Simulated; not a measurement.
# The potential step between two gates: honeycomb BAs bilayer, AB

Two oppositely charged gates put a neutral stack in a displacement field D. The voltage between them is D/ε₀ times an electrical distance, shorter than the real one because the stack screens.

**Method.** Plane waves with PAW datasets (the program's set soft_2), PBE-D3(BJ); isolated slab, charged sheets 5 Å from the outer atoms behind model barriers, atoms held. Voltages count from the uncharged case.

```tsv
run	D/ε₀ (V/nm)	step in an electron's potential, upper less lower gate (eV)
run 1	−1.810	−1.414
run 2	0.000	0.000
run 3	0.905	0.707
run 4	1.810	1.415
run 5	2.714	2.122
run 6	3.619	?
```

**Question.** What value belongs in the row marked “?”, and how far can the other rows tell?

A least-squares line through the 5 rows shown has slope 0.7816 and intercept 0.0003; no row lies more than 0.001 eV off it. The size of the slope, 0.782 nm, is the electrical distance; the sheets are 1.367 nm apart, and screening reaches beyond the outer atoms. At 3.619 it gives 0.7816 × 3.619 + 0.0003 = 2.829 eV, beyond the rows fitted. Rounding and scatter of the rows alone allow about ±0.001 eV there.

The run itself gives 2.828 eV: a miss of −0.001 eV, or 0.0 % of the value. Screening stays linear to within 1 % over this range.

**Limits.** The gates are model sheets, not atoms.

Measured cost of this study's runs, whether or not they are used above (PBE-D3(BJ), BAs, 4 atoms, cutoff 420 eV), all on 4 threads of AMD EPYC 9R14 (Zen 4), shared host:

| run | k-mesh | runs | wall time |
| --- | --- | --- | --- |
| cell relaxation | 12×12×1 | 1 | 18 s |
| SCF, bands and DOS | 48×48×1 | 3 | 32 to 37 s each |
| SCF and bands | 48×48×1 | 3 | 35 s each |

[Logs are printed without paths, hosts, clocks, repeated set-up lines and the standing remarks that a program may print on its own settings, such as how far it seeks lower states.]
